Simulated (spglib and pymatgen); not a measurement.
Simulated powder pattern, Cu Kα1, λ = 1.54056 Å (kinematic, ideal powder, no thermal factors, no anomalous dispersion; the 14 strongest lines at most, above 1 %, up to 2θ = 90°):

```
2θ (°)  I/Imax (%)
------  ----------
18.49           39
18.61           41
22.18           44
22.28           40
24.42          100
25.19           89
30.14           94
35.37           48
39.55           39
39.79           40
41.67           19
46.70           38
53.69           23
53.88           22
```

**Question.** To which candidate does the pattern belong?
A. FeBiO3, R3c, hexagonal axes (No. 161), a = b = 5.5881 Å, c = 13.9072 Å, α = β = 90.00°, γ = 120.00°
B. BiPO4, P2₁/m (No. 11), a = 4.7805 Å, b = 7.2831 Å, c = 4.8116 Å, α = γ = 90.00°, β = 94.90°
C. Mg2P2O7, C2/m (No. 12), a = 6.4403 Å, b = 8.2769 Å, c = 4.4980 Å, α = γ = 90.00°, β = 103.53°
D. Zn2P2O7, C2/m (No. 12), a = 6.6525 Å, b = 8.3886 Å, c = 4.5585 Å, α = γ = 90.00°, β = 104.75°

**Answer.** B, BiPO4, P2₁/m (No. 11), a = 4.7805 Å, b = 7.2831 Å, c = 4.8116 Å, α = γ = 90.00°, β = 94.90°

Other candidates: FeBiO3, DFT-relaxed, Materials Project mp-23501; Mg2P2O7, DFT-relaxed, Materials Project mp-5427; Zn2P2O7, DFT-relaxed, Materials Project mp-551741.

Structure: Materials Project mp-558798, relaxed with DFT. Worked out with spglib and pymatgen to 0.01 Å.
